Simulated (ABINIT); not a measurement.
A user runs ABINIT on Li3SbS4 (P-43m, 8 atoms in the cell) and asks whether the run is sound. The aim is a self-consistent single point with DFT, LDA (PW92), plane waves, norm-conserving pseudopotentials (PseudoDojo nc-sr-04 LDA standard).

The input file:

```
# Li3SbS4, PseudoDojo nc-sr-04 LDA standard
pp_dirpath "./"
pseudos "Li.upf, Sb.upf, S.upf"
acell 6.1620600000 6.1620600000 6.1620600000 Angstrom
rprim
         1.0000000000    0.0000000000    0.0000000000
         0.0000000000    1.0000000000    0.0000000000
         0.0000000000    0.0000000000    1.0000000000
natom 8
ntypat 3
znucl 3 51 16
typat 1 1 1 2 3 3 3 3
xcart
         0.0000000000    0.0000000000    5.8223028818
         5.8223028818    0.0000000000    0.0000000000
         0.0000000000    5.8223028818    0.0000000000
         0.0000000000    0.0000000000    0.0000000000
         2.5657724339    2.5657724339    2.5657724339
         2.5657724339    9.0788333296    9.0788333296
         9.0788333296    9.0788333296    2.5657724339
         9.0788333296    2.5657724339    9.0788333296
ecut 42 Ha
ixc 7
occopt 7
tsmear 0.05 eV
nband 31
kptopt 1
ngkpt 3 3 3
nshiftk 1
shiftk 0 0 0
nstep 60
toldfe 0.1
prtwf 0
prtden 0
enunit 2
```

Output (repeated stretches shortened):

```
 Symmetries : space group P-4 3 m (#215); Bravais cP (primitive cubic)

 -outvars: echo values of preprocessed input variables --------
            acell      1.1644605814E+01  1.1644605814E+01  1.1644605814E+01 Bohr
             ecut      4.20000000E+01 Hartree
           enunit           2
   [... lines left out ...]
  LDA: Perdew-Wang 92 LSD fit to Ceperley-Alder data - ixc=7
 Citation for XC functional:
  J.P.Perdew and Y.Wang, PRB 45, 13244 (1992)

 Real(R)+Recip(G) space primitive vectors, cartesian coordinates (Bohr,Bohr^-1):
 R(1)= 11.6446058  0.0000000  0.0000000  G(1)=  0.0858767  0.0000000  0.0000000
 R(2)=  0.0000000 11.6446058  0.0000000  G(2)=  0.0000000  0.0858767  0.0000000
 R(3)=  0.0000000  0.0000000 11.6446058  G(3)=  0.0000000  0.0000000  0.0858767
 Unit cell volume ucvol=  1.5789718E+03 bohr^3
 Angles (23,13,12)=  9.00000000E+01  9.00000000E+01  9.00000000E+01 degrees

 getcut: wavevector=  0.0000  0.0000  0.0000  ngfft=  72  72  72
         ecut(hartree)=     42.000   => boxcut(ratio)=   2.11942

12 -1012 1 -1 1944                            pspcod,pspxc,lmax,lloc,mmax
     nproj     2     2     0

12 -1012 2 -1 1418                            pspcod,pspxc,lmax,lloc,mmax
     nproj     2     2     2

12 -1012 2 -1 1132                            pspcod,pspxc,lmax,lloc,mmax
     nproj     2     2     2

   3.29410410E+03                                ecore*ucvol(ha*bohr**3)

_setup2: Arith. and geom. avg. npw (full set) are   20506.852   20506.825
--- !BeginCycle
solver: {iscf: 7, nstep: 60, nline: 4, wfoptalg: 0, }
tolerances: {toldfe: 1.00E-01, }
...

     iter   Etot(hartree)      deltaE(h)  residm     vres2
 ETOT  1  -154.09040463748    -1.541E+02 7.179E-01 1.018E+03
 ETOT  2  -156.42925858521    -2.339E+00 1.408E-02 6.211E+02
 ETOT  3  -156.49075218990    -6.149E-02 8.337E-03 4.022E+01
 ETOT  4  -156.49347473505    -2.723E-03 1.910E-03 3.411E+00
 At SCF step    4, etot is converged :
  for the second time, diff in etot=  2.723E-03 < toldfe=  1.000E-01

 Cartesian components of stress tensor (hartree/bohr^3)
  sigma(1 1)=  1.20900858E-04  sigma(3 2)=  0.00000000E+00
  sigma(2 2)=  1.20900858E-04  sigma(3 1)=  0.00000000E+00
  sigma(3 3)=  1.20900858E-04  sigma(2 1)=  0.00000000E+00

 ----iterations are completed or convergence reached----

 reduced coordinates (array xred) for    8 atoms
       0.000000000000      0.000000000000      0.500000000000
       0.500000000000      0.000000000000      0.000000000000
       0.000000000000      0.500000000000      0.000000000000
       0.000000000000      0.000000000000      0.000000000000
       0.220340001220      0.220340001220      0.220340001220
   [... lines left out ...]
 Fermi (or HOMO) energy (hartree) =   0.00001   Average Vxc (hartree)=  -0.27022
 Fermi (or HOMO) energy (eV) =   0.00022   Average Vxc (eV)=  -7.35299
total_energy        : -1.56493474735046E+02
   [... lines left out ...]
total_energy_eV     : -4.25840401260056E+03
band_energy         : -2.66026105159836E+01
...

-Cartesian components of stress tensor (GPa)         [Pressure= -3.5570E+00 GPa]
- sigma(1 1)=  3.55702544E+00  sigma(3 2)=  0.00000000E+00
- sigma(2 2)=  3.55702544E+00  sigma(3 1)=  0.00000000E+00
- sigma(3 3)=  3.55702544E+00  sigma(2 1)=  0.00000000E+00

 Calculation completed.
```

**Question.** Can these results be used? Check the input.

**Answer.** The run is not sound. The fault is a convergence threshold that is too loose. A loop that stops early leaves an energy error of second order in the density error, but errors of first order in forces and stress. To fix it, tighten the threshold. The run converged in 4 iterations without an error; against the sound input the free energy is nearly the same (within 1 meV/atom), the pressure goes from -1.88 to -3.56 GPa, the largest force goes from 0.432 to 0.582 eV/Å and the gap on the mesh goes from 2.494 to 2.531 eV.

The sound input it was made from differs as follows (other fixes are possible):
```diff
-toldfe 0.1
+tolvrs 1.0e-12
```

With that input, the run converged in 15 iterations: free energy E − TS -4258.41 eV; top of the valence band (on the code's own zero) -1.06 eV; gap on the k-point mesh 2.49 eV; pressure -1.88 GPa; largest force (vector length) 0.432 eV/Å (DFT, LDA (PW92), plane waves, norm-conserving pseudopotentials (PseudoDojo nc-sr-04 LDA standard)).

On the sound input: the starting cell comes from a database of computed structures (which also holds hypothetical and non-ambient phases and stackings), without a prior relaxation at this level. Spin-orbit coupling is off.
